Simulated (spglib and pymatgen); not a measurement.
```
CELL_PARAMETERS angstrom
      5.19819     0.00000     0.00000
      0.00000     3.19709     0.00000
     -0.01325     0.00000     5.85144
ATOMIC_POSITIONS crystal
  Mn 0.00660 0.50000 0.80560
  Mn 0.49730 0.00000 0.29630
  Mn 0.99840 0.00000 0.20620
  Fe 0.50550 0.50000 0.69280
  P  0.69020 0.50000 0.06440
  P  0.18950 0.50000 0.43680
  P  0.30470 0.00000 0.91890
  P  0.80780 0.00000 0.57900
```

Q: Compute the reciprocal basis b1, b2, b3 (a_i·b_j = 2π δ_ij).

A: rows in 1/Å:
```
1.2087  0.0000  0.0027
0.0000  1.9653  0.0000
0.0000  0.0000  1.0738
```

Zone volume 2.551 Å⁻³.

Q: How many irreducible k-points remain of a Γ-centred 10×14×8 mesh, with time reversal?

A: 336 of 1120.

Structure: Materials Project mp-1221749, relaxed with DFT. Analysis: spglib and pymatgen, 0.01 Å.
